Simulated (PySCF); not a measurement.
Gas-phase reaction: AlHCl2 → Al + Cl + HCl

Energies from PySCF (xtb for GFN2), thermal terms from the rigid-rotor harmonic-oscillator model, ideal gas at 1 bar. † marks an energy on the PBE0/def2-TZVP geometry and frequencies; other levels use their own. 6-31G* has spherical d functions here. Open shells (unrestricted): Al (multiplicity 2, electronic degeneracy 6), Cl (multiplicity 2, electronic degeneracy 6); the rest are closed-shell singlets. GFN2 has no spin-polarisation term. Spin-orbit splitting is ignored; it lowers the true energy and changes the entropy of Al, Cl. B3LYP is the form with VWN-RPA correlation. AlHCl2: computed as isolated molecules; such fragments, hydroxides, amides, oligomers or adducts are transient or little studied in the gas. The harmonic model lacks anharmonicity and excited electronic states, which grow with temperature; levels with a mode under 35 cm⁻¹ are left out.

```csv
level,"ΔE electronic, kJ","ΔH°(298 K), kJ","ΔS°(298 K), J/K","ΔG°(2000 K), kJ"
B3LYP/6-31G*,688,687,231,225
GFN2-xTB,1009,1006,230,544
HF/6-31G*,602,601,232,134
M06-2X/def2-TZVP†,732,731,231,268
PBE/def2-SVP,722,721,231,259
PBE/def2-TZVP†,710,709,231,246
PBE0/def2-QZVP†,711,711,231,247
r2SCAN/def2-TZVP†,741,740,231,277
LDA/def2-TZVP†,785,784,231,321
ωB97M-V/def2-TZVP†,733,732,231,269
```
ΔH° is lowest at HF/6-31G* and highest at GFN2-xTB. No reference value is set beside these.
